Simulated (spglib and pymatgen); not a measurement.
Space group Cmcm (No. 63); a = 2.8898 Å, b = 10.0937 Å, c = 13.4629 Å, α = 90.00°, β = 90.00°, γ = 90.00°

```csv
atom,site,symmetry,x,y,z
Cr,8f,m..,0.0000,0.1747,0.0585
Cr,4c,m2m,0.0000,0.0016,0.7500
Cr,4c,m2m,0.0000,0.2688,0.2500
B,8f,m..,0.0000,0.2019,0.6303
B,8f,m..,0.0000,0.6352,0.1817
Ir,8f,m..,0.0000,0.4439,0.0890
```

### Question
Generate every atomic position in the conventional cell.

### Answer
40 atoms, in fractional coordinates:

```tsv
atom	x	y	z
Cr	0.0000	0.1747	0.0585
Cr	0.0000	0.1747	0.4415
Cr	0.0000	0.8253	0.5585
Cr	0.0000	0.8253	0.9415
Cr	0.5000	0.3253	0.5585
Cr	0.5000	0.3253	0.9415
Cr	0.5000	0.6747	0.0585
Cr	0.5000	0.6747	0.4415
Cr	0.0000	0.0016	0.7500
Cr	0.0000	0.9984	0.2500
Cr	0.5000	0.4984	0.2500
Cr	0.5000	0.5016	0.7500
Cr	0.0000	0.2688	0.2500
Cr	0.0000	0.7312	0.7500
Cr	0.5000	0.2312	0.7500
Cr	0.5000	0.7688	0.2500
B	0.0000	0.2019	0.6303
B	0.0000	0.2019	0.8697
B	0.0000	0.7981	0.1303
B	0.0000	0.7981	0.3697
B	0.5000	0.2981	0.1303
B	0.5000	0.2981	0.3697
B	0.5000	0.7019	0.6303
B	0.5000	0.7019	0.8697
B	0.0000	0.3648	0.6817
B	0.0000	0.3648	0.8183
B	0.0000	0.6352	0.1817
B	0.0000	0.6352	0.3183
B	0.5000	0.1352	0.1817
B	0.5000	0.1352	0.3183
B	0.5000	0.8648	0.6817
B	0.5000	0.8648	0.8183
Ir	0.0000	0.4439	0.0890
Ir	0.0000	0.4439	0.4110
Ir	0.0000	0.5561	0.5890
Ir	0.0000	0.5561	0.9110
Ir	0.5000	0.0561	0.5890
Ir	0.5000	0.0561	0.9110
Ir	0.5000	0.9439	0.0890
Ir	0.5000	0.9439	0.4110
```

The structure is the DFT-relaxed one (GGA, GGA+U or r2SCAN) of Materials Project entry mp-569911. Worked out with spglib and pymatgen to 0.01 Å.
